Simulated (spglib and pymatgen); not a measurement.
A powder of RbCoF$_{3}$ is hexagonal.

Simulated powder pattern, Mo Kα, λ = 0.71073 Å (kinematic, ideal powder, no thermal factors, no anomalous dispersion; the 18 strongest lines at most, above 1 %, up to 2θ = 45°):

| 2θ (°) | I/Imax (%) |
|---|---|
| 11.42 | 11 |
| 13.58 | 100 |
| 15.94 | 6.3 |
| 16.65 | 6.8 |
| 16.65 | 4.7 |
| 17.78 | 19 |
| 19.25 | 35 |
| 21.00 | 14 |
| 23.63 | 32 |
| 25.09 | 11 |
| 27.35 | 19 |
| 27.36 | 4.9 |
| 28.63 | 6.4 |
| 29.73 | 6.1 |
| 30.65 | 11 |
| 33.66 | 5.4 |
| 34.73 | 4.7 |
| 36.45 | 13 |

Problem. Assign Miller indices and find the cell.

Solution. Centring P, a = 6.013 Å, b = 6.013 Å, c = 14.723 Å, α = 90.00°, β = 90.00°, γ = 120.00°. Lines: 11.42° (1 0 -1 3), 13.58° (1 1 -2 0)+(1 0 -1 4), 15.94° (1 0 -1 5)+(2 0 -2 1), 16.65° (2 0 -2 2), 16.65° (0006), 17.78° (2 0 -2 3), 19.25° (2 0 -2 4), 21.00° (2 0 -2 5)+(1 0 -1 7), 23.63° (2 1 -3 4)+(3 0 -3 0), 25.09° (2 0 -2 7)+(2 1 -3 5), 27.35° (2 2 -4 0), 27.36° (2 0 -2 8), 28.63° (2 1 -3 7)+(3 1 -4 1), 29.73° (2 0 -2 9), 30.65° (3 1 -4 4)+(2 1 -3 8), 33.66° (4 0 -4 4), 34.73° (3 1 -4 7)+(4 0 -4 5), 36.45° (4 1 -5 0)+(3 2 -5 4). The structure behind the pattern has space group P6₃/mmc (No. 194); the lines alone need not fix it.

Structure: Materials Project mp-541814, relaxed with DFT. By spglib and pymatgen, symprec 0.01 Å.
